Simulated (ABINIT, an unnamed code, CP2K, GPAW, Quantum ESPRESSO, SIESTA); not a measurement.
# TePd (P1, 4 atoms in the cell) computed with different codes at matched settings

Self-consistent single point.

```yaml
crystal:
  lattice:
    - [4.18201, 0.00000, 0.00000]
    - [-2.09101, 3.62173, 0.00000]
    - [0.00000, 0.00000, 5.73800]
  atoms:
    - { symbol: Te, position: [0.32786, 0.67168, 0.24168] }
    - { symbol: Te, position: [0.67485, 0.32971, 0.75134] }
    - { symbol: Pd, position: [0.99986, 0.99754, 0.00645] }
    - { symbol: Pd, position: [0.99743, 0.00107, 0.50053] }
```

Shared settings, as the unnamed code writes them: kpoints.mp_grid.grid = 5 5 3; scf.occupations.method = fermi_dirac; scf.occupations.width = 0.05 eV. Potentials and cutoffs stand in the table.

```tsv
code	model	pressure (GPa)	largest force (eV/Å)	cutoff
unnamed code	LDA (PW92), PAW files made with PBE	-6.05	0.320	default
Quantum ESPRESSO	LDA (PZ), GBRV 1.5 ultrasoft (LDA) pseudopotentials	-4.77	0.354	40 Ry
ABINIT	LDA (PW92), PAW (JTH v2.0 LDA PAW)	-5.15	0.344	48 Ry
GPAW	LDA (Perdew-Wang 92), GPAW PAW datasets LDA (gpaw-data 1.0.1)	-6.45	0.307	600 eV
CP2K	LDA (Pade form), GPW, DZVP-MOLOPT-SR-GTH basis, GTH-PADE potentials (GTH_POTENTIALS)	-6.16	0.345	grid 500 Ry
SIESTA	LDA PW92, numerical atomic orbitals DZP, PseudoDojo LDA standard norm-conserving potentials (rewritten from UPF to PSML)	-6.05	0.418	grid 400 Ry
```

Size of the force on each atom (eV/Å): Sizes of forces hide their directions.

| code | Te1 | Te2 | Pd3 | Pd4 |
|---|---|---|---|---|
| unnamed code | 0.320 | 0.196 | 0.269 | 0.085 |
| Quantum ESPRESSO | 0.354 | 0.221 | 0.295 | 0.088 |
| ABINIT | 0.344 | 0.213 | 0.284 | 0.083 |
| GPAW | 0.307 | 0.189 | 0.260 | 0.086 |
| CP2K | 0.345 | 0.220 | 0.249 | 0.074 |
| SIESTA | 0.418 | 0.273 | 0.349 | 0.102 |

On the unnamed code's run: spin-orbit coupling is off. Spin polarisation is off.

The spread over the programs that give each value: pressure within 1.68 GPa; largest force within 0.111 eV/Å.

CP2K and SIESTA use small atom-centred bases, whose incompleteness enters pressures, forces and empty levels differently from a plane-wave cutoff. The unnamed code's pressure is given at a fixed set of plane waves, as the other plane-wave codes print theirs; with its correction for the finite basis it is -6.00 GPa. The same LDA comes in different parametrisations, which differ slightly. In the force vectors, SIESTA (by 0.089) lies more than 0.08 eV/Å from the median of the plane-wave programs.

The shared mesh is coarse (it stands for a supercell whose shortest vector is 17 Å), so the values are not converged in it.

The starting cell comes from a database of computed structures (which also holds hypothetical and non-ambient phases and stackings), without a prior relaxation at this level. Its atoms were displaced at random from the sites of space group no. 194.

Left out of this page: Elk and FLEUR (not drawn, or without a comparable value).

Keys are those of the unnamed code.
